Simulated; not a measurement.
CH₅AlAsF, SMILES [AsH2][Al]([CH3])[F].

The structure is a stationary point at B3LYP-D3(BJ)/def2-SVP. The structure was generated by enumeration; whether it is a known compound was not checked.

Two levels are set side by side: PBE/def2-SVPD and CAM-B3LYP/def2-SVPD. Energy differences of separate SCF runs at the same geometry; the states with an electron removed or added have multiplicity 2 and 2. Differences are taken from unrounded values.

| quantity | CAM-B3LYP |
|---|---|
| vertical ionisation energy (eV) | 9.40 |
| vertical singlet–triplet gap (eV) | 4.77 |

What does PBE give, and how far is it from CAM-B3LYP? (Estimate from the structure and the level; the computed values follow.)


| quantity | PBE | PBE minus CAM-B3LYP |
|---|---|---|
| vertical ionisation energy (eV) | 9.08 | -0.32 |
| vertical singlet–triplet gap (eV) | 4.34 | -0.42 |
